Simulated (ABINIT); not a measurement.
# Predicting one run from its neighbours: the energy against the cutoff, BaO (I4mm, 2 atoms in the cell)

```
BaO
1.0
    0.00000     2.76169     2.76169
    2.76169     0.00000     2.76169
    2.76169     2.76169     0.00000
Ba O
1 1
Direct
  0.00905   0.00905   0.99095
  0.50000   0.50000   0.50000
```

Method of the run: PBE, PAW (JTH v2.0 PBE PAW) (plane waves; ABINIT).

Base settings: pseudos = [Ba.GGA_PBE-JTH.xml, O.GGA_PBE-JTH.xml]; ecut = 653 eV; pawecutdg = 1306 eV; pawxcdev = 0; occopt = 3; tsmear = 0.05 eV; ngkpt = 3 3 3; nshiftk = 1; shiftk = 0 0 0; potentials = JTH v2.0 PBE PAW.

The last step of the ladder, which sets the zero, is ecut = 1524 eV.

The starting cell has typed, rounded lattice constants, without a prior relaxation at this level. Its lattice was rescaled by up to half a per cent. One atom was moved a little off its site on purpose.

An empirical form for the window shown: the miss falls exponentially with the largest wave vector, which goes as √cutoff: ln(ΔF) = a + b·√cutoff.

```
ecut    √cutoff (√eV)  F less the last step's (meV/atom)  ln of it
------  -------------  ---------------------------------  --------
327 eV         18.083                             634.85     6.453
354 eV         18.815                                  ?         ?
381 eV         19.519                             211.55     5.354
435 eV         20.857                              65.12     4.176
517 eV         22.738                              19.54     2.972
```

Problem. Fit the line to the 4 rows given and predict the withheld one.

Solution. Means: x̄ = 20.299, ȳ = 4.7388. Σ(x − x̄)(y − ȳ) = -8.902 and Σ(x − x̄)² = 11.78, so b = -0.7557 and a = ȳ − b·x̄ = 20.079; ΔF halves for each 0.92 in √cutoff. The largest residual of the fitted rows is 0.14. At x = 18.815 the line gives 5.861, that is 351 meV/atom. The run gave 380.14 meV/atom, a miss of 29.14 meV/atom (8 %). The table is a window of a longer ladder. The rows were chosen because the form fits them, the withheld one included, so this shows the method and is no test of the form.

Left out of this page: 10 runs of the series outside the window shown, repeating another row's setting, or not comparable.
